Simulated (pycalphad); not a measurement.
Source of the numbers: pycalphad with the COST 507 light-alloy database (1999); pressure 1 atm. No gas phase is included, though pure Mn would boil below 2400 K. These are 1990s assessments: newer ones move some temperatures and phases. Diffusion is slow at the low end, where real alloys seldom reach equilibrium.

**Question.** How does the equilibrium phase assembly of Mn-37.5Cr (at.%) change on cooling from 2400 K to 500 K?

**Answer.** 
```
T (K)   phases above  phases below
------  ------------  ------------
1761.0        liquid  bcc + liquid
1639.8  bcc + liquid           bcc
1236.8           bcc   bcc + SIGMA
1197.9   bcc + SIGMA        CR3MN5
```
Changes were sought between steps of 50 K, so a narrower field can be missed.

Database names, with the compositions (at.%) that they take in these runs: SIGMA: Mn 72 Cr 28; CR3MN5: Mn 62 Cr 38.
